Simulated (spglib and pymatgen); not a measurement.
```
Na2CaP2O7
1.0
    5.46675     0.00000     0.00000
    0.13757     7.17844     0.00000
    0.13616     3.14037     8.35718
Na Ca P O
4 2 4 14
Direct
  0.23430   0.86100   0.54890
  0.76570   0.13900   0.45110
  0.73390   0.21080   0.01860
  0.26610   0.78920   0.98140
  0.23140   0.24730   0.72030
  0.76860   0.75270   0.27970
  0.24760   0.11710   0.17440
  0.75240   0.88290   0.82560
  0.29400   0.43140   0.30950
  0.70600   0.56860   0.69050
  0.54270   0.99670   0.71720
  0.45730   0.00330   0.28280
  0.72310   0.87270   0.99920
  0.27690   0.12730   0.00080
  0.15960   0.63230   0.24760
  0.84040   0.36770   0.75240
  0.72860   0.64860   0.84240
  0.27140   0.35140   0.15760
  0.00830   0.94800   0.75650
  0.99170   0.05200   0.24350
  0.43100   0.54850   0.66980
  0.56900   0.45150   0.33020
  0.82660   0.72400   0.54510
  0.17340   0.27600   0.45490
```

Give the reciprocal lattice vectors (with 2π) and the volume of the Brillouin zone.

rows in 1/Å:
```
 1.1493  -0.0220  -0.0104
 0.0000   0.8753  -0.3289
 0.0000   0.0000   0.7518
```

Zone volume 0.7563 Å⁻³.

Reduce the Γ-centred 6×6×4 Monkhorst–Pack mesh by symmetry and time reversal: how many points are left?

76 of 144.

The structure is the DFT-relaxed one (GGA, GGA+U or r2SCAN) of Materials Project entry mp-561260. By spglib and pymatgen, symprec 0.01 Å.
